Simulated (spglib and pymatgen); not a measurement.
Total pair distribution g(r) of the ideal crystal, all pairs weighted alike, broadened by a Gaussian of σ = 0.08 Å:

```
r (Å)  g(r)
-----  ----
2.0    0.00
2.1    0.12
2.2    1.29
2.3    3.08
2.4    1.59
2.5    0.18
2.6    0.00
2.7    0.00
2.8    0.01
2.9    0.15
3.0    0.73
3.1    0.83
3.2    0.52
3.3    0.50
3.4    0.72
3.5    0.59
3.6    1.25
3.7    2.95
3.8    2.71
3.9    2.93
4.0    2.60
4.1    1.96
4.2    0.91
4.3    0.19
4.4    0.48
4.5    0.85
4.6    0.54
4.7    0.12
4.8    0.16
4.9    0.50
5.0    0.96
5.1    0.87
5.2    0.31
5.3    0.43
5.4    0.61
5.5    0.41
5.6    0.63
5.7    0.94
5.8    1.04
5.9    0.97
6.0    0.76
```

Task: Which structure gives this pair distribution?
(A) BiAuBr6, P-1 (No. 2), a = 8.1578 Å, b = 10.6719 Å, c = 15.1542 Å, α = 103.97°, β = 95.69°, γ = 112.01°
(B) Al3Bi5Cl12, R-3c, hexagonal axes (No. 167), a = b = 11.8768 Å, c = 30.1522 Å, α = β = 90.00°, γ = 120.00°
(C) Al3Bi5Br12, R-3c, hexagonal axes (No. 167), a = b = 12.4344 Å, c = 31.2823 Å, α = β = 90.00°, γ = 120.00°
(D) KAl2Br7, P2₁/c (No. 14), a = 10.7290 Å, b = 10.9373 Å, c = 14.5366 Å, α = γ = 90.00°, β = 123.66°

Result: C, Al3Bi5Br12, R-3c, hexagonal axes (No. 167), a = b = 12.4344 Å, c = 31.2823 Å, α = β = 90.00°, γ = 120.00°

Other candidates: Al3Bi5Cl12, DFT-relaxed, Materials Project mp-646102; BiAuBr6, DFT-relaxed, Materials Project mp-541774; KAl2Br7, DFT-relaxed, Materials Project mp-30978.

The structure is the DFT-relaxed one (GGA, GGA+U or r2SCAN) of Materials Project entry mp-645282. By spglib and pymatgen, symprec 0.01 Å.
